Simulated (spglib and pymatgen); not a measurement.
Space group Cmcm (No. 63); a = 4.270 Å, b = 14.976 Å, c = 14.771 Å, α = 90.00°, β = 90.00°, γ = 90.00°

```csv
atom,site,symmetry,x,y,z
Cs,4c,m2m,0.0000,0.1061,0.7500
Nd,8f,m..,0.0000,0.6345,0.0616
Cu,4c,m2m,0.0000,0.1644,0.2500
Se,8f,m..,0.0000,0.2597,0.1110
Se,4a,2/m..,0.0000,0.0000,0.0000
Se,4c,m2m,0.0000,0.5772,0.2500
```

**Question.** Describe the stacking of atomic layers parallel to (110) and the surface mesh of an ideal cut.

**Answer.** Surface mesh 7.787 Å × 14.771 Å, angle 90.0°, area 115.02 Å². The stacking repeats (up to a lateral shift) every 4.107 Å. Layers (atoms within 0.1 Å grouped), per mesh:

```json
[
 {"layer": "1", "height (Å)": "0.00", "atoms": "Se", "gap to next (Å)": "0.24"},
 {"layer": "2", "height (Å)": "0.24", "atoms": "Nd2", "gap to next (Å)": "0.43"},
 {"layer": "3", "height (Å)": "0.67", "atoms": "Se2", "gap to next (Å)": "0.39"},
 {"layer": "4", "height (Å)": "1.06", "atoms": "Cu", "gap to next (Å)": "0.24"},
 {"layer": "5", "height (Å)": "1.30", "atoms": "Cs", "gap to next (Å)": "0.44"},
 {"layer": "6", "height (Å)": "1.74", "atoms": "Se2", "gap to next (Å)": "0.44"},
 {"layer": "7", "height (Å)": "2.17", "atoms": "Cs", "gap to next (Å)": "0.24"},
 {"layer": "8", "height (Å)": "2.41", "atoms": "Cu", "gap to next (Å)": "0.39"},
 {"layer": "9", "height (Å)": "2.80", "atoms": "Se2", "gap to next (Å)": "0.43"},
 {"layer": "10", "height (Å)": "3.24", "atoms": "Nd2", "gap to next (Å)": "0.24"},
 {"layer": "11", "height (Å)": "3.47", "atoms": "Se", "gap to next (Å)": "0.63"}
]
```

Structure: Materials Project mp-862772, relaxed with DFT. Worked out with spglib and pymatgen to 0.01 Å.
